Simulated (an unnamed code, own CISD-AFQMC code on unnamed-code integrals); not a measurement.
CHBN, SMILES `[BH-][N+]#[C-]` (near-degenerate triplet) (charge -1, multiplicity 3). This triplet lies within 0.05 eV of the relaxed singlet at the level B3LYP/aug-cc-pVTZ // PBE0-D3(BJ)/def2-TZVPD (unnamed code).

Cartesian coordinates (Å):
SMILES: [BH-][N+]#[C-]
```xyz
4

B     -0.7221     0.4271    -0.2594
N      0.5918     0.0301    -0.5498
C      1.7210    -0.2350    -0.8262
H     -1.5906    -0.2223     0.2538
```
Charge -1, spin multiplicity 3.

Frozen-core correlation energies in aug-cc-pVDZ at a geometry from PBE0-D3(BJ)/def2-TZVPD, on an HF energy of -117.53028 Ha (<S^2> = 2.15). Wave-function levels are from the unnamed code, the walk from an own CISD-AFQMC code on the unnamed code integrals (time step 0.005/Ha, trial state from CCSD amplitudes, largest double 0.03).

```json
[
 {"level": "MP2", "correlation energy (mHa)": "-343.0"},
 {"level": "CCSD", "correlation energy (mHa)": "-372.2"},
 {"level": "CCSD(T)", "correlation energy (mHa)": "-389.3"}
]
```

Problem. What correlation energy does phaseless AFQMC give, and where does it lie among these levels?

Solution. -391.8 ± 0.4 mHa (one standard error). AFQMC minus each level: MP2 -48.7 mHa, CCSD -19.5 mHa, CCSD(T) -2.5 mHa. The trial state is poor here (a large double or spin contamination), so the constraint can bias the walk beyond its error bar.
